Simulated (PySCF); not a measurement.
C₂H₅S, multiplicity 2. Atoms are numbered in the order given.

```xyz
8

C     -1.5378     0.6246     0.2884
C     -0.5240    -0.4090     0.5657
S      0.9915    -0.1647    -0.4538
H     -1.5788     1.5259     0.8880
H     -2.0953     0.5995    -0.6396
H     -0.8648    -1.4052     0.2741
H     -0.2330    -0.4408     1.6153
H      1.2790     1.0619    -0.0013
```
Charge 0, spin multiplicity 2.

Geometry optimised at ωB97X-D3(BJ)/def2-TZVP. The isomer is the one that the SMILES or the coordinates give; other isomers of the formula were not compared. One conformer was computed; it need not be the lowest.

Computed with PBE0/def2-TZVPD (PySCF).

The molecule is in vacuum.

The total energy comes out as -477.15053 hartree, the α spin, highest occupied and lowest empty level comes out as -6.17 and 0.05 eV and the β spin, highest occupied and lowest empty level is -6.95 and -1.79 eV. The dipole moment is 1.33 D and the quadrupole, principal values (traceless, Buckingham form, about the centre of nuclear charge) is -3.43, -0.93, 4.36 D·Å. The mean static polarisability is 50.3 bohr³ (7.45 Å³) and the polarisability, principal values is 42.9, 45.4, 62.5 bohr³. The ⟨S²⟩ is 0.756 (pure state 0.75).
